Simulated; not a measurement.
Quick settings and what they miss: KLaF₄ (P1, 6 atoms in the cell)

Self-consistent single point.

```
CELL_PARAMETERS angstrom
      4.07346     0.00000     0.00000
      0.00000     4.07346     0.00000
      0.00000     0.00000     6.15355
ATOMIC_POSITIONS crystal
  K  0.01341 0.03056 0.99895
  La 0.47592 0.49543 0.49572
  F  0.48235 0.98962 0.71052
  F  0.50663 0.98596 0.28347
  F  0.02408 0.51017 0.73012
  F  0.99761 0.48825 0.28122
```

Computed with PBEsol, default PAW files made with PBE (plane waves).

Base settings: basis.ecutwfc = 420 eV; kpoints.mp_grid.grid = 7 7 5; hamiltonian.xc = pbesol; hamiltonian.pseudopotentials = {kind: paw} (the program's default PAW files); scf.occupations.method = fixed.

Tight run (finer mesh or higher cutoff; not a proven limit): basis.ecutwfc: 420 eV → 590 eV; kpoints.mp_grid.grid: 7 7 5 → 10 10 7; scf.convergence.dr2_threshold: default (1e-07 eV) → 1e-09 eV. It gave top of the valence band (on the code's own zero) 2.86 eV; gap on the k-point mesh 6.32 eV; pressure -0.47 GPa; largest force (vector length) 0.630 eV/Å.

Quick runs, as changes from the base:
- A: the base itself
- B: basis.ecutwfc: 420 eV → 295 eV; kpoints.mp_grid.grid: 7 7 5 → 8 8 8; scf.occupations.method: fixed → cold; scf.occupations.width: default → 0.272 eV
- C: kpoints.mp_grid.grid: 7 7 5 → 4 4 4; kpoints.mp_grid.shift: default → 0.5 0.5 0.5
- D: basis.ecutwfc: 420 eV → 250 eV; kpoints.mp_grid.grid: 7 7 5 → 1 1 1; scf.convergence.dr2_threshold: default (1e-07 eV) → 0.001 eV
- E: basis.ecutwfc: 420 eV → 210 eV; kpoints.mp_grid.grid: 7 7 5 → 8 8 8; kpoints.mp_grid.shift: default → 0.5 0.5 0.5; scf.convergence.dr2_threshold: default (1e-07 eV) → 0.0001 eV
- F: basis.ecutwfc: 420 eV → 250 eV; kpoints.mp_grid.grid: 7 7 5 → 3 3 3; kpoints.mp_grid.shift: default → 0.5 0.5 0.5
- G: kpoints.mp_grid.grid: 7 7 5 → 3 3 3; hamiltonian.xc: pbesol → b3lyp [B3LYP]
- H: kpoints.mp_grid.grid: 7 7 5 → 2 2 2; hamiltonian.xc: pbesol → hse06 [HSE06]

Dashes: time of C, D, F, under 30 s; energy of G, H, another energy zero; count of G, H, another kind of functional, whose work the count does not hold.

Gaps are read on each run's own mesh, which may miss the band edges.

† marks runs with another functional, U, potentials or spin treatment: their distance from the tight run is not a convergence error alone.

The count of work is k-points × plane waves × bands × iterations; it is no time. Core times come from one kind of shared machine and are given to one figure; runs under 30 s give none.

Pressures in the table are the program's without its Pulay estimate, at a fixed set of plane waves; the tight run's value above holds the estimate.

The starting cell comes from a database of computed structures (which also holds hypothetical and non-ambient phases and stackings), without a prior relaxation at this level. Its atoms were displaced at random from the sites of space group no. 123.

| run | energy less tight (meV/atom) | pressure less tight (GPa) | largest miss in a force vector (eV/Å) | gap on the mesh less tight (eV) | count of work / tight | core time / tight (rough) |
|---|---|---|---|---|---|---|
| A | 3.6 | -0.48 | 0.001 | 0.046 | 0.17 | 0.2 |
| B | 528.1 | -30.73 | 0.078 | -0.007 | 0.21 | 0.2 |
| C | 3.6 | -0.48 | 0.001 | 0.127 | 0.043 | – |
| D | 1910.5 | -89.61 | 0.501 | 0.625 | 0.00047 | – |
| E | 5819.3 | -195.44 | 1.103 | 0.646 | 0.090 | 0.1 |
| F | 1980.0 | -87.17 | 0.250 | 0.190 | 0.0088 | – |
| G† | – | 3.36 | 0.219 | 3.028 | – | 0.5 |
| H† | – | 1.87 | 0.081 | 2.665 | – | 0.2 |

Among the runs at the tight run's level, the energy misses run from 3.6 to 5819.3 meV/atom.

Keys are those of the program.
